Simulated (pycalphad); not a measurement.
An equivalent pycalphad script:

```python
from pycalphad import Database, equilibrium, calculate, variables as v
import numpy as np
db = Database('COST507.tdb')
comps = ['ZN', 'SN', 'VA']
phases = ['BCT_A5', 'HCP_ZN', 'LIQUID']
eq = equilibrium(db, comps, phases, {v.X('SN'): 0.2243, v.T: np.arange(900, 299, -25), v.P: 101325, v.N: 1}, output=['HM', 'SM'])
```

Computed with pycalphad from the COST 507 light-alloy database (1999), at 1 atm. These are 1990s assessments: newer ones move some temperatures and phases. Phase fractions are per mole of atoms.

Results at three of the temperatures:

```
T = 900.00 K, P = 101325 Pa, N = 1 mol of atoms
G = -55994 J/mol, H = 27146 J/mol, S = 92.38 J/(mol K)  (SER reference)
chemical potentials (J/mol): Zn -51559, Sn -71334
phase             fraction      x(Zn)      x(Sn)
LIQUID              1.0000     0.7757     0.2243
```

```
T = 550.00 K, P = 101325 Pa, N = 1 mol of atoms
G = -26766 J/mol, H = 9968 J/mol, S = 66.79 J/(mol K)  (SER reference)
chemical potentials (J/mol): Zn -25116, Sn -32475
phase             fraction      x(Zn)      x(Sn)
HCP_ZN              0.6792     0.9988     0.0012
LIQUID              0.3208     0.3035     0.6965
```

```
T = 300.00 K, P = 101325 Pa, N = 1 mol of atoms
G = -13133 J/mol, H = 51 J/mol, S = 43.94 J/(mol K)  (SER reference)
chemical potentials (J/mol): Zn -12489, Sn -15358
phase             fraction      x(Zn)      x(Sn)
HCP_ZN              0.7754     1.0000   2.04e-06
BCT_A5              0.2246     0.0014     0.9986
```

Changes of the phase set, refined by bisection:

```json
[
 {"T (°C)": "370.6", "phases above": "LIQUID", "phases below": "HCP_ZN + LIQUID"},
 {"T (°C)": "198.6", "phases above": "HCP_ZN + LIQUID", "phases below": "BCT_A5 + HCP_ZN"}
]
```

HCP_ZN is hcp (Zn); BCT_A5 is bct (Sn).
